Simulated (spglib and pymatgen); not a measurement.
Consider the following.

```
La(BOs)4
1.0
    7.65788     0.00000     0.00000
    0.00000     7.65788     0.00000
    0.00000     0.00000     4.00720
La B Os
2 8 8
Direct
  0.00000   0.00000   0.00000
  0.50000   0.50000   0.50000
  0.66495   0.78244   0.11028
  0.71756   0.16495   0.61028
  0.33505   0.21756   0.11028
  0.28244   0.83505   0.61028
  0.83505   0.71756   0.38972
  0.78244   0.33505   0.88972
  0.16495   0.28244   0.38972
  0.21756   0.66495   0.88972
  0.14551   0.39351   0.88962
  0.10649   0.64551   0.38962
  0.85449   0.60649   0.88962
  0.89351   0.35449   0.38962
  0.35449   0.10649   0.61038
  0.39351   0.85449   0.11038
  0.64551   0.89351   0.61038
  0.60649   0.14551   0.11038
```

Task: Find the space group, the conventional cell and the occupied Wyckoff positions.

Result: Tetragonal, point group 4/m, Pearson symbol tP18; the primitive cell holds 18 atoms. Sites, in one of the equivalent choices of origin:

Space group P4₂/n, origin choice 1 (No. 86); a = b = 7.658 Å, c = 4.007 Å, α = β = γ = 90.00°

```
atom  site  symmetry       x       y       z
----  ----  --------  ------  ------  ------
La      2a      -4..  0.0000  0.0000  0.0000
B       8g         1  0.3350  0.2176  0.1103
Os      8g         1  0.6065  0.1455  0.1104
```

Coordinates from mp-1188221 of the Materials Project (computed, not measured). Worked out with spglib and pymatgen to 0.01 Å.
